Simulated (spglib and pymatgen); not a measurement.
Film: LiMnRhO4, Imma (No. 74), a = 5.7352 Å, b = 6.0585 Å, c = 8.2489 Å, α = β = γ = 90.00°.

Substrate: MgO, Fm-3m (No. 225), a = b = c = 4.1940 Å, α = β = γ = 90.00°; face (001).

Find a small coincidence cell for low-index faces of LiMnRhO4 on MgO (001), and its misfit.

One answer among several that fit: lattice matching after Zur and McGill, cells up to 250 Å², about 3 % in length and 1 % in angle, strain as put on the film; geometry alone, chemistry at the interface ignored.

```csv
film face,film meshes,substrate meshes,area (Å²),side 1 (Å),side 2 (Å),angle (°),strain 1 (%),strain 2 (%)
(100),4,22,193.5,5.93,32.62,90.0,-2.1,-1.1
(010),3,16,140.7,8.39,16.78,90.0,+1.7,-2.5
(001),none,–,–,–,–,–,–,–
(110),1,4,35.2,5.93,5.93,90.0,+1.1,+1.1
```

MgO: Structure: Materials Project mp-1265, relaxed with DFT.

The structure is the DFT-relaxed one (GGA, GGA+U or r2SCAN) of Materials Project entry mp-1222353. Worked out with spglib and pymatgen to 0.01 Å.
